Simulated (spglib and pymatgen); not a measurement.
Space group P-62m (No. 189); a = b = 7.757 Å, c = 3.760 Å, α = β = 90.00°, γ = 120.00°

```json
[
 {"atom": "Sc", "site": "3g", "symmetry": "m2m", "x": "0.7634", "y": "0.7634", "z": "0.5000"},
 {"atom": "Sc", "site": "3f", "symmetry": "m2m", "x": "0.0000", "y": "0.6083", "z": "0.0000"},
 {"atom": "Ni", "site": "1a", "symmetry": "-62m", "x": "0.0000", "y": "0.0000", "z": "0.0000"},
 {"atom": "Te", "site": "2d", "symmetry": "-6..", "x": "0.3333", "y": "0.6667", "z": "0.5000"}
]
```

Question: Compute the powder pattern for neutron radiation (λ = 1.5401 Å).

Answer: Simulated powder pattern, neutron, λ = 1.5401 Å (kinematic, ideal powder, no thermal factors, coherent scattering alone; the 30 strongest lines at most, above 1 %, up to 2θ = 90°):

```
2θ (°)  d (Å)  I/Imax (%)         hkl
------  -----  ----------  ----------
13.16   6.718          17  (1 0 -1 0)
33.15   2.700         100  (1 1 -2 1)
35.31   2.539          64  (2 1 -3 0)
35.81   2.505          70  (2 0 -2 1)
40.23   2.239          36  (3 0 -3 0)
42.93   2.104          47  (2 1 -3 1)
46.79   1.939         7.9  (2 2 -4 0)
48.36   1.880          30      (0002)
54.94   1.669          28  (3 1 -4 1)
59.96   1.541          10  (3 2 -5 0)
60.29   1.533          12  (4 0 -4 1)
61.28   1.511          50  (2 1 -3 2)
63.38   1.466          13  (4 1 -5 0)
64.66   1.440          34  (3 0 -3 2)
65.37   1.426          62  (3 2 -5 1)
68.64   1.366          18  (4 1 -5 1)
69.57   1.350         8.6  (2 2 -4 2)
69.94   1.344          22  (5 0 -5 0)
71.16   1.323         8.3  (3 1 -4 2)
73.12   1.293         9.7  (3 3 -6 0)
74.69   1.269         9.1  (4 2 -6 0)
74.98   1.265         9.2  (5 0 -5 1)
75.88   1.252         9.1  (4 0 -4 2)
79.62   1.203          26  (4 2 -6 1)
80.43   1.193          24  (1 1 -2 3)
80.49   1.192          14  (3 2 -5 2)
81.95   1.174          19  (2 0 -2 3)
83.53   1.156          19  (4 1 -5 2)
86.49   1.124          17  (2 1 -3 3)
89.57   1.093          34  (5 0 -5 2)
```

Structure: Materials Project mp-10446, relaxed with DFT. Worked out with spglib and pymatgen to 0.01 Å.
